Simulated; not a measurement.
Band structure of Y₃GaC (P1, 5 atoms in the cell).

```yaml
crystal:
  lattice:
    - [4.85429, 0.00000, 0.00000]
    - [0.00000, 4.85429, 0.00000]
    - [0.00000, 0.00000, 4.85429]
  atoms:
    - { symbol: Y, position: [0.50274, 0.00490, 0.49790] }
    - { symbol: Y, position: [0.98793, 0.48695, 0.48296] }
    - { symbol: Y, position: [0.49018, 0.51119, 0.99432] }
    - { symbol: Ga, position: [0.00719, 0.98888, 0.01036] }
    - { symbol: C, position: [0.51197, 0.50809, 0.51446] }
```

Method: PBEsol, PAW files made with PBE (plane waves).

Settings: basis.ecutwfc = 420 eV; kpoints.mp_grid.grid = 4 4 4; hamiltonian.xc = pbesol; hamiltonian.pseudopotentials = {kind: paw} (an earlier, softer set of the program's PAW files); scf.occupations.method = fermi_dirac; scf.occupations.width = 0.1 eV; kpoints.band_path.npoints = 8.

The starting cell comes from a database of computed structures (which also holds hypothetical and non-ambient phases and stackings), without a prior relaxation at this level. Its atoms were displaced at random from the sites of space group no. 221.

Levels in eV from the Fermi level, bands 22 to 29:
| point | 22 | 23 | 24 | 25 | 26 | 27 | 28 | 29 |
|---|---|---|---|---|---|---|---|---|
| Γ | -0.46 | -0.44 | -0.36 | -0.06 | 0.02 | 0.18 | 1.73 | 1.88 |
| X | -1.07 | -0.91 | -0.37 | -0.35 | 0.49 | 0.87 | 2.12 | 2.41 |
| M | -1.45 | -1.16 | -1.12 | -0.63 | 1.65 | 1.70 | 1.97 | 2.02 |
| R | -3.41 | -0.33 | -0.32 | -0.30 | 1.43 | 1.49 | 1.55 | 2.07 |

Keys are those of the program.
